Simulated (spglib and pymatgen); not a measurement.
Space group P6₃/mmc (No. 194); a = b = 7.0701 Å, c = 5.4647 Å, α = β = 90.00°, γ = 120.00°

```json
[
 {"atom": "Er", "site": "2d", "symmetry": "-6m2", "x": "0.6667", "y": "0.3333", "z": "0.2500"},
 {"atom": "Lu", "site": "6h", "symmetry": "mm2", "x": "0.1662", "y": "0.3325", "z": "0.2500"}
]
```

All Er atoms are moved by 0.15 Å along [111], the rest is kept.

Q: Which space group has the crystal after this change?

A: Monoclinic, point group m (order 2, from 24), Pearson symbol mS16. (No energy is implied.) Sites in one of the equivalent settings:

Space group Cc (No. 9); a = 7.070 Å, b = 12.246 Å, c = 5.465 Å, α = 90.00°, β = 90.00°, γ = 90.00°

```tsv
atom	site	symmetry	x	y	z
Er	4a	1	0.0168	0.3333	0.2668
Lu	4a	1	0.2494	0.0831	0.2500
Lu	4a	1	0.2506	0.5831	0.2500
Lu	4a	1	0.0000	0.1662	0.7500
```

Structure: Materials Project mp-985437, relaxed with DFT. By spglib and pymatgen, symprec 0.01 Å.
